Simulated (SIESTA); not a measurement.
SIESTA 5.4.2, DFT, PBE, numerical atomic orbitals DZP, PseudoDojo PBE standard norm-conserving (rewritten from UPF to PSML): diamond-structure Si, atoms displaced (Si216), 216 atoms. Basis and mesh were picked for this test and aren't claimed converged.

```text
SystemLabel siesta
NumberOfAtoms 216
NumberOfSpecies 1
%block ChemicalSpeciesLabel
  1 14 Si
%endblock ChemicalSpeciesLabel
LatticeConstant 1.0 Ang
%block LatticeVectors
    16.293000000    0.000000000    0.000000000
     0.000000000   16.293000000    0.000000000
     0.000000000    0.000000000   16.293000000
%endblock LatticeVectors
AtomicCoordinatesFormat Fractional
%block AtomicCoordinatesAndAtomicSpecies
     0.002013000    0.998350000    0.999933000 1
     0.080414000    0.087031000    0.081757000 1
     0.999365000    0.165955000    0.167796000 1
     0.081994000    0.247988000    0.250463000 1
... (209 lines of coordinates left out) ...
     0.919393000    0.752153000    0.919344000 1
     0.831654000    0.831288000    0.664958000 1
     0.916266000    0.914673000    0.751966000 1
%endblock AtomicCoordinatesAndAtomicSpecies
XC.functional GGA
XC.authors PBE
PAO.BasisSize DZP
PAO.EnergyShift 0.01 Ry
MeshCutoff 300 Ry
%block kgrid.MonkhorstPack
  1 0 0 0.0
  0 1 0 0.0
  0 0 1 0.0
%endblock kgrid.MonkhorstPack
ElectronicTemperature 300 K
MaxSCFIterations 200
SCF.Mixer.Method Pulay
SCF.Mixer.Weight 0.25
SCF.Mixer.History 6
SCF.DM.Tolerance 1.0E-04
WriteForces true
UseTreeTimer true
Diag.ParallelOverK false
BlockSize 1
```

```bash
OMP_NUM_THREADS=1 mpirun -np 48 siesta input.fdf
```

The program reports k-points: 1, basis orbitals: 2808, electrons: 864, real-space mesh: 180×180×180.

Hardware: AMD EPYC (Zen 5), 96 cores on 1 socket, no SMT, 12 L3 cache groups; 94 cores' worth of CPU time may be used.

On 48 ranks this takes 23 s. Each time is the median wall time of two to five repeats, run one at a time on the otherwise empty machine; start-up is included. Processes are pinned to neighbouring cores unless said otherwise. The build: conda-forge: Open MPI, OpenBLAS, ScaLAPACK, ELSI, no OpenMP; another build can shift the numbers. Scratch files lie in a memory file system.

Problem. Speed this job up; the result has to stay within 1.0 meV/atom in energy, 10 meV/Å in forces (largest component), 0.050 GPa in pressure. Keep to 48 cores.

Solution. Several could match; the one computed here: going from BlockSize = 1 to BlockSize = 32, one of the fastest of the measured ones that keep the result.

```diff
-BlockSize 1
+BlockSize 32
```

Time: 23 s to 17 s (1.3× as fast). The largest move is in solving for the density matrix (compute_dm): 8.5 s to 3.6 s. As resolved by the program: BlockSize 1 against 32. These two results differ by: energy equal as printed, forces (largest component) equal as printed, pressure equal as printed. Others tried: BlockSize = 59 by the program's choice (default) (17 s); BlockSize = 16 (18 s); BlockSize = 24 (18 s); BlockSize = 8 (18 s). 4 planned settings were not run, for want of time.
